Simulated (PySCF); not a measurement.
Gas-phase reaction: 2 HNC + 2 CH4 + 6 SiH3 → 2 H3SiN(CH3)2 + i-Si4H10

Energies from PySCF, thermal terms from the rigid-rotor harmonic-oscillator model, ideal gas at 1 bar. † marks an energy on the PBE0/def2-TZVP geometry and frequencies; other levels use their own. MP2 freezes the core. 6-31G* has spherical d functions here. Open shells (unrestricted): SiH3 (multiplicity 2); the rest are closed-shell singlets. B3LYP is the form with VWN-RPA correlation. MP2 isn't extrapolated to the basis-set limit.

B3LYP/6-31G* gives ΔH°(298 K) = -1245 kJ.

Problem. What do MP2/def2-TZVPP†, PBE/def2-TZVP†, ωB97M-V/def2-TZVP† give?

Solution. MP2/def2-TZVPP†: -1314 kJ; PBE/def2-TZVP†: -1282 kJ; ωB97M-V/def2-TZVP†: -1333 kJ. For scale, ΔH°(298 K) is -1245 kJ at this level, -1333 kJ at ωB97M-V/def2-TZVP†, and runs from -1610 to -911 kJ over the 17 levels computed († marks an energy on the PBE0/def2-TZVP geometry).
